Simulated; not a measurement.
Input:

Input for the program:
```yaml
crystal:
  periodic: [false, false, false]
  atoms:
    - {symbol: B, position_ang: [0.02502045, -0.02164682, -1.15255273]}
    - {symbol: N, position_ang: [0.01792864, 0.01482043, 0.06780681]}
    - {symbol: H, position_ang: [0.01152483, 0.04506208, 1.09013240]}
basis:
  gaussian:
    orbitals: def2-TZVP
hamiltonian:
  xc: b3lyp
  dispersion: d3bj
total_charge: 1
relax: {f_tol: 0.002, max_steps: 150}
```

**Question.** Predict the final energy.

**Answer.** -79.71652 Eh (B3LYP-D3(BJ)/def2-TZVP). The basis has 68 functions.

It need not be the lowest isomer of its formula.
